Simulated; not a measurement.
# Gaps and decay in GaP/GaAs stacks

How do the layer thicknesses change the gap of GaP/GaAs? The crystals are GaP zinc blende(001) and GaAs zinc blende(001), on a common net of side 3.896 Å (+0.0 % and -4.2 % against typed lattice constants near PBE's). Layer spacings come from each crystal relaxed along the normal on that net, and the joins take bond lengths estimated from both crystals. The stacks are then relaxed. The first steps treat the bulk crystals alone. r2SCAN has lattice constants of its own, so the true strain differs.

Method: r2SCAN DFT, plane waves, PAW files, in the first sound run; inputs show where later runs differ.

**1. The starting structure**

The structure is cubic, space group F-43m (No. 216). The conventional cell has a = 5.510 Å, b = 5.510 Å, c = 5.510 Å, α = 90.00°, β = 90.00°, γ = 90.00°. Nearest to Ga lie 4 P at 2.39 Å. Nearest to P lie 4 Ga at 2.39 Å. Farther neighbours are not listed.

**2. Relaxing along the normal, strain 0, crystal GaP zinc blende(001)**

The crystal is held to the common net and relaxed along the normal.

Input file input.yaml:

```yaml
crystal:
  lattice:
    - [3.896, 0.0, 0.0]
    - [0.0, 3.896, 0.0]
    - [0.0, 0.0, 5.5101567727]
  atoms:
    - { symbol: Ga, position: [0.0, 0.0, 0.0] }
    - { symbol: P, position: [0.5, 0.0, 0.25] }
    - { symbol: Ga, position: [0.5, 0.5, 0.5] }
    - { symbol: P, position: [0.0, 0.5, 0.75] }
kpoints:
  mp_grid: { grid: [6, 6, 4] }
scf:
  occupations: { method: fixed }
  max_iter: 120
hamiltonian:
  xc: r2scan
output: {}
relax:
  f_tol: 0.01
  max_steps: 40
  cell: { fix: [a, b, angles] }
```

Started as:

```sh
$ dft run input.yaml --threads 4 --pin off --max-ram 10240MiB --backend cpu --events-out ev --progress --plain --runs-dir out
```

Numbers of over 12 decimals in the logs are rounded to 6 here.

What it wrote:

```text
Engine: dft, aarch64-unknown-linux-gnu
Pseudopotentials: kind: paw
Pseudopotential: Ga, paw, valence charge 13, recommended cutoff 500 eV (meta_gga), Ga.paw
Pseudopotential: P, paw, valence charge 5, recommended cutoff 500 eV (meta_gga), P.paw
Functional definition: r2SCAN
  parameter k0 = 0.174
  parameter k1 = 0.065
  parameter a1 = 4.9479
  exchange = r2scan_x(k0 = k0, k1 = k1, a1 = a1)
  correlation = r2scan_c
Crystal: 4 atoms, lattice volume = 83.638 Å³
Basis set: ecut = 500 eV, 2101 PW (Γ), exchange–correlation on 120×120×180 points (64 copies of the dense FFT grid, shifted against one another)
Bands: 22, of which v1, the nominal top of the filled ones, is band 18 counted from 1 (17 counted from 0)
Symmetry: 16 space group operations
Space group: I-4m2 (ITA 119), of the structure as read, at distance tolerance 4.4e-5 Å
k-points: 30 of 144 (time reversal used)
Non-local potential: Ga, projectors of the file, l = 0: 2, l = 1: 2, l = 2: 3, l = 3: 1
Non-local potential: P, projectors of the file, l = 0: 2, l = 1: 2, l = 2: 2
PAW form: soft (Blöchl's): semilocal exchange-correlation on the pseudo side does not see the compensation charge
PAW frozen core: Ga, regenerated for the run's functional (the file was generated under x = pbe(κ = 0.804, μ = 0.219515), c = pbe(β = 0.066725))
PAW frozen core: P, regenerated for the run's functional (the file was generated under x = pbe(κ = 0.804, μ = 0.219515), c = pbe(β = 0.066725))
PAW one-centre angular grid: Ga, 590 points (default); XC on 160 Gauss nodes
PAW one-centre angular grid: P, 302 points (default); XC on 160 Gauss nodes
Initial density: superposition of atomic densities (neutral atoms: chi_scale 0, normalization atom), corrected by the library's trained network
Initial wavefunctions: pseudopotential atomic-orbital guess
Functional: x = r2scan, c = r2scan; τ floored in thin density (d = 2e-4 eV/Å³)
SCF iter   1: F=—  HF=-9100.923331 eV  |F-HF|=—  |Δ(HF+E_count)|=         —  Δρ=8.64e-3  dr2=3.70e-2  dr2_τ=1.29e-2  ethr=1.77e-3  ⟨swp⟩=5.0  Hψ=2770  notcnv=0  defer=53
preconditioner: auto → Resta (q_TF=auto, 2.371 Å⁻¹)  ε∞=3.8  [insulator: Δε(μ)=1.862 eV  Ē_g=14.624 eV  n_scr=20 (ndim 8)  ℏωp=24.4 eV  f_vac=0.016  ε∞_Penn≈3.8]
SCF iter   2: F=—  HF=-9100.938654 eV  |F-HF|=—  |Δ(HF+E_count)|=   1.53e-2  Δρ=2.08e-3  dr2=2.50e-3  dr2_τ=1.71e-4  ethr=1.03e-4  ⟨swp⟩=2.6  Hψ=1534  notcnv=0  defer=58
SCF iter   3: F=—  HF=-9100.937575 eV  |F-HF|=—  |Δ(HF+E_count)|=   1.08e-3  Δρ=1.93e-3  dr2=1.44e-3  dr2_τ=1.97e-5  ethr=6.95e-6  ⟨swp⟩=2.2  Hψ=1268  notcnv=0  defer=60
SCF iter   4: F=—  HF=-9100.937730 eV  |F-HF|=—  |Δ(HF+E_count)|=   1.55e-4  Δρ=2.90e-4  dr2=5.42e-5  dr2_τ=1.50e-6  ethr=3.99e-6  ⟨swp⟩=2.0  Hψ=720  notcnv=0  defer=60
SCF iter   5: F=—  HF=-9100.937743 eV  |F-HF|=—  |Δ(HF+E_count)|=   1.28e-5  Δρ=5.95e-5  dr2=3.50e-6  dr2_τ=2.02e-7  ethr=1.50e-7  ⟨swp⟩=2.0  Hψ=870  notcnv=0  defer=51
SCF iter   6: F=-9100.937745 eV  HF=-9100.937745 eV  |F-HF|=1.78e-8  |Δ(HF+E_count)|=   2.31e-6  Δρ=7.67e-6  dr2=8.55e-8  dr2_τ=4.22e-9  ethr=2.78e-10  ⟨swp⟩=4.0  Hψ=3215  notcnv=0
SCF 1 converged in 6 iterations: F = -9100.937745 eV  dr2 = 8.55e-8
  greatest PAW one-centre occupation: 0.993 electrons in one spin orbital (limit 2), on the Ga atom at site 2 (counted from 0), in its partial waves of l = 2
relax step   1: F+E_penalty+E_count = -9100.93774524 eV  Δ(F+E_penalty+E_count) = +0.000e0 eV  max|allowed force component| = 3.556e-17 eV/Å  Δτ_max = 0.0000 Å  P = -2.616 GPa  Ω = 83.638 Å³  fix = [a, b, alpha, beta, gamma]  reactions: a -2.573, b -2.573 GPa  (6 SCF iters, dr2 threshold 1.00e-7 eV, accepted)
Crystal: 4 atoms, lattice volume = 82.108 Å³
Basis set: ecut = 500 eV, 2075 PW (Γ), exchange–correlation on 120×120×180 points (64 copies of the dense FFT grid, shifted against one another)
Initial density: handed on by an earlier stage of this run
Initial wavefunctions: those handed on with the density
iter 1 solved again at ethr=2.66e-6 eV; its pass at ethr=3.10e-3 eV (dr2=9.58e-4 eV) is discarded
SCF iter   1: F=—  HF=-9100.945078 eV  |F-HF|=—  |Δ(HF+E_count)|=         —  Δρ=1.10e-3  dr2=9.65e-4  dr2_τ=1.51e-3  ethr=2.66e-6  ⟨swp⟩=2.9  Hψ=3856  notcnv=0  defer=60
preconditioner: auto → Resta (q_TF=auto, 2.378 Å⁻¹)  ε∞=3.9  [insulator: Δε(μ)=1.727 eV  Ē_g=14.557 eV  n_scr=20 (ndim 8)  ℏωp=24.6 eV  f_vac=0.007  ε∞_Penn≈3.9]
SCF iter   2: F=—  HF=-9100.952316 eV  |F-HF|=—  |Δ(HF+E_count)|=   7.24e-3  Δρ=8.14e-4  dr2=6.59e-4  dr2_τ=4.53e-6  ethr=2.66e-6  ⟨swp⟩=3.9  Hψ=1453  notcnv=0  defer=60
SCF iter   3: F=—  HF=-9100.952378 eV  |F-HF|=—  |Δ(HF+E_count)|=   6.16e-5  Δρ=2.72e-4  dr2=7.40e-5  dr2_τ=3.47e-6  ethr=1.83e-6  ⟨swp⟩=2.0  Hψ=956  notcnv=0  defer=60
SCF iter   4: F=—  HF=-9100.952392 eV  |F-HF|=—  |Δ(HF+E_count)|=   1.41e-5  Δρ=1.83e-4  dr2=2.21e-5  dr2_τ=3.18e-7  ethr=2.06e-7  ⟨swp⟩=2.0  Hψ=1200  notcnv=0  defer=54
SCF iter   5: F=—  HF=-9100.952389 eV  |F-HF|=—  |Δ(HF+E_count)|=   2.72e-6  Δρ=8.36e-5  dr2=8.83e-6  dr2_τ=8.49e-8  ethr=6.14e-8  ⟨swp⟩=2.0  Hψ=960  notcnv=0  defer=51
SCF iter   6: F=—  HF=-9100.952388 eV  |F-HF|=—  |Δ(HF+E_count)|=   1.39e-6  Δρ=3.52e-5  dr2=1.05e-6  dr2_τ=8.13e-9  ethr=2.45e-8  ⟨swp⟩=2.9  Hψ=1182  notcnv=0  defer=52
SCF iter   7: F=-9100.952388 eV  HF=-9100.952388 eV  |F-HF|=9.30e-9  |Δ(HF+E_count)|=   1.10e-7  Δρ=6.75e-6  dr2=3.84e-8  dr2_τ=5.56e-10  ethr=1.11e-9  ⟨swp⟩=5.0  Hψ=2575  notcnv=0
SCF 2 converged in 7 iterations: F = -9100.952388 eV  dr2 = 3.84e-8
relax step   2: F+E_penalty+E_count = -9100.95238802 eV  Δ(F+E_penalty+E_count) = -1.464e-2 eV  max|allowed force component| = 1.249e-16 eV/Å  Δτ_max = 0.0000 Å  P = -1.154 GPa  Ω = 82.108 Å³  energy of the carried Pulay correction = +4.065e-4 eV  fix = [a, b, alpha, beta, gamma]  reactions: a -1.599, b -1.599 GPa  (7 SCF iters, dr2 threshold 4.00e-7 eV, accepted)
Crystal: 4 atoms, lattice volume = 81.942 Å³
Basis set: ecut = 500 eV, 2051 PW (Γ), exchange–correlation on 120×120×180 points (64 copies of the dense FFT grid, shifted against one another)
iter 1 solved again at ethr=3.38e-8 eV; its pass at ethr=3.10e-3 eV (dr2=1.22e-5 eV) is discarded
SCF iter   1: F=—  HF=-9100.952476 eV  |F-HF|=—  |Δ(HF+E_count)|=         —  Δρ=1.21e-4  dr2=1.14e-5  dr2_τ=1.84e-5  ethr=3.38e-8  ⟨swp⟩=3.6  Hψ=3612  notcnv=0  defer=28
automatic band count: iteration 1 solves 21 bands in place of 22: the levels show a gap, and the empty bands left out lie too high to hold charge; the band table lists the bands solved (type scf.n_extra_bands for more)
preconditioner: auto → Resta (q_TF=auto, 2.379 Å⁻¹)  ε∞=4.0  [insulator: Δε(μ)=1.706 eV  Ē_g=14.259 eV  n_scr=20 (ndim 8)  ℏωp=24.6 eV  f_vac=0.009  ε∞_Penn≈4.0]
SCF iter   2: F=—  HF=-9100.952566 eV  |F-HF|=—  |Δ(HF+E_count)|=   8.97e-5  Δρ=8.89e-5  dr2=7.93e-6  dr2_τ=6.02e-8  ethr=3.17e-8  ⟨swp⟩=3.0  Hψ=1337  notcnv=0  defer=29
SCF iter   3: F=—  HF=-9100.952567 eV  |F-HF|=—  |Δ(HF+E_count)|=   5.53e-7  Δρ=3.31e-5  dr2=1.05e-6  dr2_τ=2.99e-8  ethr=2.20e-8  ⟨swp⟩=2.0  Hψ=863  notcnv=0  defer=29
SCF iter   4: F=—  HF=-9100.952567 eV  |F-HF|=—  |Δ(HF+E_count)|=   3.65e-7  Δρ=1.85e-5  dr2=1.95e-7  dr2_τ=2.40e-9  ethr=2.91e-9  ⟨swp⟩=2.0  Hψ=1170  notcnv=0  defer=29
SCF iter   5: F=-9100.952567 eV  HF=-9100.952567 eV  |F-HF|=6.72e-8  |Δ(HF+E_count)|=   2.64e-8  Δρ=8.19e-6  dr2=8.77e-8  dr2_τ=7.92e-10  ethr=4.87e-10  ⟨swp⟩=4.4  Hψ=2448  notcnv=0
SCF 3 converged in 5 iterations: F = -9100.952567 eV  dr2 = 8.77e-8
relax step   3: F+E_penalty+E_count = -9100.95256694 eV  Δ(F+E_penalty+E_count) = -1.789e-4 eV  max|allowed force component| = 1.110e-16 eV/Å  Δτ_max = 0.0000 Å  P = -0.987 GPa  Ω = 81.942 Å³  energy of the carried Pulay correction = +4.511e-4 eV  fix = [a, b, alpha, beta, gamma]  reactions: a -1.484, b -1.484 GPa  (5 SCF iters, dr2 threshold 1.75e-7 eV, accepted)
Basis set: ecut = 500 eV, 2051 PW (Γ), exchange–correlation on 120×120×160 points (64 copies of the dense FFT grid, shifted against one another)
Initial wavefunctions: pseudopotential atomic-orbital guess (no wavefunctions were taken with the density)
iter 1 solved again at ethr=5.57e-7 eV; its pass at ethr=3.10e-3 eV (dr2=2.00e-4 eV) is discarded
SCF iter   1: F=—  HF=-9100.952141 eV  |F-HF|=—  |Δ(HF+E_count)|=         —  Δρ=3.07e-5  dr2=2.51e-7  dr2_τ=2.22e-7  ethr=5.57e-7  ⟨swp⟩=3.3  Hψ=4625  notcnv=0  defer=60
eigensolver tolerance schedule: the retry pair's looser diagonalisation over-reported the residual by 797.63 of it (diagonalisation noise at 0.17 of the residual, at the tolerance the schedule requests for it); recorded, not acted on — ethr = c·dr2/N_el stays at c = 1.0e-1
preconditioner: auto → Resta (q_TF=auto, 2.379 Å⁻¹)  ε∞=3.9  [insulator: Δε(μ)=1.706 eV  Ē_g=14.563 eV  n_scr=20 (ndim 8)  ℏωp=24.6 eV  f_vac=0.009  ε∞_Penn≈3.9]
SCF iter   2: F=—  HF=-9100.952142 eV  |F-HF|=—  |Δ(HF+E_count)|=   9.32e-7  Δρ=2.30e-5  dr2=1.62e-7  dr2_τ=7.40e-9  ethr=6.97e-10  ⟨swp⟩=2.4  Hψ=1228  notcnv=0  defer=49
SCF iter   3: F=—  HF=-9100.952142 eV  |F-HF|=—  |Δ(HF+E_count)|=   7.01e-8  Δρ=5.08e-6  dr2=9.56e-9  dr2_τ=9.56e-10  ethr=4.50e-10  ⟨swp⟩=2.0  Hψ=1122  notcnv=0  defer=48
SCF iter   4: F=—  HF=-9100.952142 eV  |F-HF|=—  |Δ(HF+E_count)|=   5.66e-9  Δρ=1.06e-6  dr2=6.15e-10  dr2_τ=9.48e-12  ethr=2.65e-11  ⟨swp⟩=2.0  Hψ=1200  notcnv=0  defer=48
SCF iter   5: F=—  HF=-9100.952142 eV  |F-HF|=—  |Δ(HF+E_count)|=  5.66e-10  Δρ=6.11e-7  dr2=1.27e-10  dr2_τ=4.46e-12  ethr=1.71e-12  ⟨swp⟩=2.0  Hψ=1200  notcnv=0  defer=48
SCF iter   6: F=-9100.952142 eV  HF=-9100.952142 eV  |F-HF|=3.64e-12  |Δ(HF+E_count)|=  2.00e-11  Δρ=1.45e-7  dr2=6.37e-12  dr2_τ=1.82e-13  ethr=1.00e-12  ⟨swp⟩=4.9  Hψ=2438  notcnv=0
SCF 4 converged in 6 iterations: F = -9100.952142 eV  dr2 = 6.37e-12
relax step   4: F+E_penalty+E_count = -9100.95214213 eV  Δ(F+E_penalty+E_count) = +4.248e-4 eV  max|allowed force component| = 1.084e-16 eV/Å  Δτ_max = 0.0000 Å  P = -0.991 GPa  Ω = 81.942 Å³  fix = [a, b, alpha, beta, gamma]  reactions: a -1.486, b -1.486 GPa  stress off target by 6.80e-4 GPa on what of the cell is left free  SCF on the basis re-selected at this cell (its energy is not comparable with the rows above)  (6 SCF iters)
basis re-selected at this cell: Δ(F+E_penalty+E_count) = +4.248e-4 eV, ΔP = -0.004 GPa vs the last step (what re-selecting the basis moved, of the pressure what is left beyond the Pulay correction that the steps carried, after the strain that the cell walked since its last selection, with what the two solves' SCF thresholds leave and, on support functions, any second-order correction that the steps lacked; it is no measure of the basis error at this ecutwfc). The dense FFT grid was sized anew with the basis: this SCF ran on 30×30×40 points, the steps before it on 30×30×45, so part of this shift can come from that change (see relax.cell in the input reference). [rest of the remark cut]
SCF converged after 6 iterations
Free energy (F): -9100.952142 eV
Harris-Foulkes:  -9100.952142 eV  (|F-HF|=3.64e-12)
Internal energy: -9100.952142 eV  (E = F + TS)
E sigma→0 (E₀):  -9100.952142 eV
Fermi energy:    6.826274 eV
--- Per-component energies (eV) ---
  E_band       = -139.677576
  E_kinetic    = 370.192127
  E_local      = -4421.264457  (includes V_loc(G=0)·N_el)
  E_nonlocal   = 920.931511
  E_hartree    = 2046.992061
  E_xc         = -241.561524
  E_vxc        = -249.083023  (∫ρ·V_xc dr)
  E_paw        = -5159.860435  (= ΣΔE_a)
  E_vpaw       = -866.445890  (= ΣTr[D̂ρ^β])
  E_aug_tail   = -0.000096  (compensation charges beyond the density's cutoff)
  E_vtau       = 12.008252  (kinetic-family band-sum trace: ∫τ·v_τ [+ j·A + Jᵃ·Aᵃ] dr)
  E_ewald      = -2614.893505
  E_core_change = -1.487824  (= ΣΔE_core)
  E_smearing   = -0.000000  (= −TS)
  E_closure    = 0.000000  (closes the sum)
  Σ components = -9100.952142   (vs F -9100.952142, Δ=0.00e0)
--- Forces (eV/Å), atoms counted from 1 ---
  atom   1  Ga     0.00000000    -0.00000000     0.00000000
  atom   2  P     -0.00000000     0.00000000     0.00000000
  atom   3  Ga     0.00000000    -0.00000000     0.00000000
  atom   4  P     -0.00000000     0.00000000     0.00000000
  max |Σ_I F_I| component: 8.33e-17 eV/Å
--- Stress (GPa, compression-positive) ---
       -1.485819       0.000000      -0.000000
        0.000000      -1.485819       0.000000
       -0.000000      -0.000000      -0.000680
  P = ⅓ Tr σ = -0.9908 GPa (-9.908 kbar)
--- Relaxed structure (3 steps of the walk, 3 accepted, 1 SCFs on fresh bases) ---
  F+E_penalty+E_count = -9100.95214213 eV   max|allowed force component| = 1.084e-16 eV/Å   (the final SCF, on the basis selected at the relaxed cell)
  cell:  # Å, volume = 81.9417 Å³
    - [3.896, 0.0, 0]
    - [0.0, 3.896, 0]
    - [0, 0, 5.398427]
  atoms:
    - { symbol: Ga, position: [0, 0, 0] }
    - { symbol: P, position: [0.5, 0, 0.25] }
    - { symbol: Ga, position: [0.5, 0.5, 0.5] }
    - { symbol: P, position: [0, 0.5, 0.750000] }
```

The job ended after 14 s (4 threads of Arm Neoverse V1, shared host; peak memory 0.48 GiB).

The steps of the relaxation:

```
step  energy less that of the first step (eV)  largest force component (eV/Å)  pressure (GPa)  volume (Å³)
   1                                   0.0000                          0.0000           -2.62        83.64
   2                                  -0.0146                          0.0000           -1.15        82.11
   3                                  -0.0148                          0.0000           -0.99        81.94
  4*                                  -0.0144                          0.0000           -0.99        81.94
```

Relaxation steps marked * repeat the geometry before them on a plane-wave basis chosen anew for their cell, so energy and pressure can jump there.

The run keeps the 16 symmetry operations that it works with, so distortions that break them were not tested.

```
     cell as run  before  after  change
           a (Å)   3.896  3.896  +0.0 %
           b (Å)   3.896  3.896  +0.0 %
           c (Å)   5.510  5.398  -2.0 %
volume (Å³/atom)   20.91  20.49  -2.0 %
```

The relaxed structure:

```xyz
4
Lattice="3.8960 0.0000 0.0000 0.0000 3.8960 0.0000 0.0000 0.0000 5.3984" Properties=species:S:1:pos:R:3 pbc="T T T"
Ga    0.0000    0.0000    0.0000
P     1.9480    0.0000    1.3496
Ga    1.9480    1.9480    2.6992
P     0.0000    1.9480    4.0488
```

Numbers from this step:

```yaml
free_energy: -9100.9521 eV
fermi_energy: 6.826 eV
pressure: -0.9908 GPa
```

The cell shrank by 2.0 % in volume.

**3. Band edges, strain 0, crystal GaP zinc blende(001)**

The band edges of this cell are searched, off the mesh as well.

Input file input.yaml:

```yaml
crystal:
  lattice:
    - [3.896, 0.0, 0.0]
    - [0.0, 3.896, 0.0]
    - [0.0, 0.0, 5.3984271276]
  atoms:
    - { symbol: Ga, position: [0.0, 0.0, 0.0] }
    - { symbol: P, position: [0.5, 0.0, 0.25] }
    - { symbol: Ga, position: [0.5, 0.5, 0.5] }
    - { symbol: P, position: [0.0, 0.5, 0.75] }
kpoints:
  mp_grid: { grid: [6, 6, 6] }
  band_path: { path: [VBM, CBM], npoints: 24 }
scf:
  occupations: { method: fixed }
  max_iter: 120
hamiltonian:
  xc: r2scan
output:
  eigenvalues: true
checkpoint:
  write: GaP.run
  compress: false
  write_wavefunctions: false
```

What it wrote:

```text
[...]
Crystal: 4 atoms, lattice volume = 81.942 Å³
Basis set: ecut = 500 eV, 2051 PW (Γ), exchange–correlation on 120×120×160 points (64 copies of the dense FFT grid, shifted against one another)
Bands: 22, of which v1, the nominal top of the filled ones, is band 18 counted from 1 (17 counted from 0)
Symmetry: 16 space group operations
[...]
k-points: 40 of 216 (time reversal used)
[...]
SCF iter   1: F=—  HF=-9100.936138 eV  |F-HF|=—  |Δ(HF+E_count)|=         —  Δρ=8.65e-3  dr2=3.66e-2  dr2_τ=1.40e-2  ethr=1.77e-3  ⟨swp⟩=4.9  Hψ=3708  notcnv=0  defer=72
[...]
SCF iter   6: F=-9100.952504 eV  HF=-9100.952504 eV  |F-HF|=1.73e-8  |Δ(HF+E_count)|=   2.01e-6  Δρ=7.27e-6  dr2=7.59e-8  dr2_τ=3.55e-9  ethr=2.78e-10  ⟨swp⟩=6.4  Hψ=4419  notcnv=0
SCF 1 converged in 6 iterations: F = -9100.952504 eV  dr2 = 7.59e-8
[...]
NSCF: frozen V_eff on 40 k-points
[...]
SCF converged after 6 iterations
Free energy (F): -9100.952504 eV
[...]
Internal energy: -9100.952504 eV  (E = F + TS)
E sigma→0 (E₀):  -9100.952504 eV
Fermi energy:    6.826312 eV
[...]
--- Band table (eV; the first three rows and the last of 40) ---
  k-point 0: bands = [... 14 lower, 3.8927, 6.7099, 6.7099, 6.8263, 8.5848, 8.7150, 9.0044, 10.8952]
  k-point 1: bands = [... 14 lower, 4.0165, 5.9817, 6.3735, 6.3735, 8.4877, 9.1474, 9.7454, 10.6182]
  k-point 2: bands = [... 14 lower, 4.3791, 4.5687, 5.6681, 5.6681, 8.6520, 9.7172, 9.9459, 10.9826]
  k-point 39: bands = [... 14 lower, 3.0976, 3.0976, 3.2615, 3.2615, 11.9090, 11.9090, 12.1400, 12.1400]
```

The job ended after 13 s (4 threads; peak memory 0.47 GiB).

Numbers from this step:

* free energy: -9100.9525 eV
* gap on the k-mesh: 1.661 eV
* gap on path: 1.661 eV, by band count; negative where bands overlap
* edge places on path: 0, 0.1849 1/A along the path

The electronic bands at the labelled points (eV, zero at the Fermi level (highest filled level under fixed occupations); v1 is the highest filled band, c1 the lowest empty one):

```
  point     v4     v3     v2     v1    c1    c2    c3    c4
    VBM  -2.93  -0.12  -0.12   0.00  1.76  1.89  2.18  4.07
halfway  -2.91  -0.24  -0.20  -0.20  1.70  2.03  2.40  3.99
    CBM  -2.82  -0.78  -0.43  -0.43  1.66  2.29  2.87  3.81
```

The electronic bands as a text plot (rows in eV, shown from -6.9 to 3.8 only; labels by their first letter):

```
    3.6 |                                                       +
    3.1 |
    2.7 |                               +++++++++++++++++++++++++
    2.2 |++++++++++++++++++++++++++++++++++++++++++++++++++++++++
    1.8 |++++++++++++++++++++++++++++++++++++++++++++++++++++++++
    1.4 |
    0.9 |
    0.5 |
    0.0 |*****************************
   -0.4 |                         *******************************
   -0.9 |                                                  ******
   -1.3 |
   -1.8 |
   -2.2 |
   -2.7 |                                         ***************
   -3.1 |*****************************************
   -3.5 |
   -4.0 |
   -4.4 |
   -4.9 |
   -5.3 |
   -5.8 |
   -6.2 |                                                     ***
   -6.7 |*****************************************************
         V                                                      C
```

The searched edges give 1.66 eV, as on the mesh.

(Continued in part 2 of 5.)

[Logs are printed without paths, hosts, clocks, repeated set-up lines and the standing remarks that a program may print on its own settings, such as how far it seeks lower states.]

[Hosts, paths, dates, database ids (printed as entryN), source tags and the programs' standing remarks are cut or masked in the printed files.]
